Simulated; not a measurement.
Trial structure: [Ga(Me)3]+ (intended: bonds 3 C–Ga, 9 C–H), positions of Ga1 and C10 exchanged.

```xyz
13

Ga     1.5973    -0.2702     1.2438
C     -1.4354    -1.4589    -0.1588
H     -1.1416    -2.2019    -0.9061
H     -2.3995    -1.0464    -0.4684
H     -1.5773    -1.9881     0.7875
C     -0.1733     1.7337    -1.0787
H      0.6223     1.8005    -1.8264
H     -0.0840     2.6134    -0.4348
H     -1.1307     1.7929    -1.6033
C     -0.0145     0.0064     0.0104
H      2.0063     0.6840     1.5872
H      2.4003    -0.8019     0.7249
H      1.3303    -0.8635     2.1228
```
Charge +1, spin multiplicity 2.

Question: Describe the outcome of relaxing it with PBE0/def2-TZVP, unrestricted.

Answer: After 47 energy evaluations the energy has fallen by 423.7 kcal/mol and it ends as a complex of C3H7Ga + H2 (closest contact H5···H11 2.2 Å, total charge +1); an H2 unit (H11–H13 0.76 Å) sits side-on at Ga1. Against the start: No longer counted as bonds: Ga1–H11 (1.09 → 2.24 Å), Ga1–H13 (1.09 → 2.25 Å). Newly counted as bonds: C2–C10 (2.05 → 1.48 Å), C6–C10 (2.05 → 1.49 Å), H11–H13 (1.77 → 0.76 Å). The end point (Cs): minimum of the loosely bound pieces.

Final geometry:
```xyz
13

Ga     1.6679     0.0678     0.4597
C     -1.2475    -0.5490     0.2692
H     -1.6809    -1.1664    -0.5284
H     -2.0318     0.1640     0.5551
H     -1.0527    -1.1946     1.1252
C     -0.2725     1.0829    -1.4196
H      0.6245     1.5969    -1.7683
H     -1.0250     1.8442    -1.1763
H     -0.6827     0.5097    -2.2611
C     -0.0714     0.1849    -0.2511
H      0.9417    -1.3855     2.0072
H      3.1563     0.2011     0.7804
H      1.6743    -1.3560     2.2081
```

Another start of this set ends 29.5 kcal/mol lower at this level (the intended structure, bonds 3 C–Ga, 9 C–H; Cs). At the end point <S²> = 0.75. Which piece holds the charge and spin is not read from the run. Distances between the pieces and their soft modes are only loosely converged. Bonds are judged by distance (1.2 times the sum of covalent radii, 1.32 for bridging hydrogen, 1.5 where pieces are held stiffly; atoms across a flat four-ring of two O, N, S or halogen bridges, and doubly bridged s-block atoms, are not joined).
